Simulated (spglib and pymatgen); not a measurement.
Simulated powder pattern, Co Kα, λ = 1.79026 Å (kinematic, ideal powder, no thermal factors, no anomalous dispersion; the 14 strongest lines at most, above 1 %, up to 2θ = 90°):

```csv
2θ (°),I/Imax (%)
35.42,8.8
38.93,8.0
41.40,33
45.26,100
47.46,7.3
48.18,7.0
50.96,7.0
52.98,6.4
65.94,8.9
74.95,6.8
80.92,9.2
83.60,23
85.19,6.3
89.44,7.9
```

**Question.** Which structure gives this pattern?
(A) Ho3Cu3Sb4, I-43d (No. 220), a = b = c = 9.5608 Å, α = β = γ = 90.00°
(B) Pr3Sb5Pd6, Pmmn, origin choice 1 (No. 59), a = 4.4643 Å, b = 13.5053 Å, c = 10.2540 Å, α = β = γ = 90.00°
(C) Ce2(SbPd3)3, Cmcm (No. 63), a = 13.9439 Å, b = 8.0976 Å, c = 9.4129 Å, α = β = γ = 90.00°
(D) Ho3(SbPd2)4, Fm-3m (No. 225), a = b = c = 13.1588 Å, α = β = γ = 90.00°

**Answer.** D, Ho3(SbPd2)4, Fm-3m (No. 225), a = b = c = 13.1588 Å, α = β = γ = 90.00°

Other candidates: Ho3Cu3Sb4, DFT-relaxed, Materials Project mp-1189310; Ce2(SbPd3)3, DFT-relaxed, Materials Project mp-18287; Pr3Sb5Pd6, DFT-relaxed, Materials Project mp-542566.

Coordinates from mp-1212316 of the Materials Project (computed, not measured). By spglib and pymatgen, symprec 0.01 Å.
